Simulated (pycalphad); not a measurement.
All values are pycalphad results on the COST 507 light-alloy database (1999) (1 atm), not direct measurements. These are 1990s assessments: newer ones move some temperatures and phases. Diffusion is slow at the low end, where real alloys seldom reach equilibrium.

Al-2.42Li-4.9Cu (at.%): equilibrium cooling sequence

```
T (K)                  phases above                  phases below
-----  ----------------------------  ----------------------------
904.0                        liquid                  fcc + liquid
808.6                  fcc + liquid     ALCU_THETA + fcc + liquid
806.1     ALCU_THETA + fcc + liquid  ALCULI_TB + ALCU_THETA + fcc
745.0  ALCULI_TB + ALCU_THETA + fcc               ALCULI_TB + fcc
597.0               ALCULI_TB + fcc   ALCULI_T1 + ALCULI_TB + fcc
```

Changes were sought between steps of 20 K, so a narrower field can be missed.

Database names, with the compositions (at.%) that they take in these runs: ALCU_THETA: Al 68 Cu 32; ALCULI_TB: Al 60 Cu 32 Li 8; ALCULI_T1: Al 50 Li 25 Cu 25.
